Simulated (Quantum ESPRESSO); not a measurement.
**An isovalent swap in CaBr2: field gradients**

Host, cell and atoms relaxed with PBE and no dispersion term (field gradients by a PBE PAW density (pw.x of a modified build of Quantum ESPRESSO, JTH datasets) with the all-electron reconstruction of Petrilli and co-workers, 20 Ha, k-mesh 4×4×5 through Γ):

| site | site symmetry | Vzz (10²¹ V/m²) | η_Q | ∣C_Q∣ (MHz) |
|---|---|---|---|---|
| Ca (atoms 1, 2) | mmm | -0.76 | 0.16 | 0.75 (⁴³Ca) |
| Br (atoms 3, 4, 5, 6) | m2m | -12.20 | 0.50 | 92.3 (⁷⁹Br) |

Its cell: a = 6.861 Å, b = 6.861 Å, c = 4.398 Å, α = 90.00°, β = 90.00°, γ = 90.00°.

Changed cell (atom 1 is the new one; 20 Ha, k-mesh 4×4×5 through Γ):

```xyz
6
Lattice="7.0544 0.0099 0.0000 0.0099 7.0544 0.0000 0.0000 0.0000 4.5473" Properties=species:S:1:pos:R:3 pbc="T T T"
Sr     0.0000     0.0000     0.0000
Ca     3.5321     3.5321     2.2737
Br     5.6123     1.4520     2.2737
Br     1.4520     5.6123     2.2737
Br     2.1985     2.1985     0.0000
Br     4.8658     4.8658     0.0000
```
The cell was made here from a computed Materials Project entry: one of 2 Ca replaced by Sr, cell and atoms relaxed (PBE without dispersion, pw.x of Quantum ESPRESSO, symmetry kept). The parent is CaBr2 in P4₂/mnm; whether this form has been observed was not checked. The swapped cell is a model, not a known phase. Stability against distortions was not tested.

Quadrupole moments taken as inputs (sizes, barn, from the tables of PySCF and pymatgen): ⁴³Ca 0.0408, ⁷⁹Br 0.313, ⁸⁷Sr 0.305.

Principal values are ordered |Vxx| ≤ |Vyy| ≤ |Vzz|, η = (Vxx − Vyy)/Vzz, and C_Q = eQVzz/h is given by its size. Cores are frozen. Against all-electron runs on small test molecules, this scheme's |Vzz| missed by −5 % on Br. Sr, Ca had no test against all-electron runs. Where η passes 0.9 the sign of Vzz means little.

### Question
What do the sites of the changed cell show?

### Answer
| site | distance to atom 1 (Å) | Vzz (10²¹ V/m²) | η_Q | ∣C_Q∣ (MHz) |
|---|---|---|---|---|
| Sr (atom 1) | – | -1.22 | 0.93 | 8.98 |
| Ca (atom 2) | 5.48 | -0.89 | 0.82 | 0.88 |
| Br1 (atoms 3, 4) | 3.05 | -10.51 | 0.89 | 79.5 |
| Br2 (atoms 5, 6) | 3.11 | -11.99 | 0.15 | 90.7 |
The swap repeats in every cell, so this is an ordered compound and not a dilute impurity.
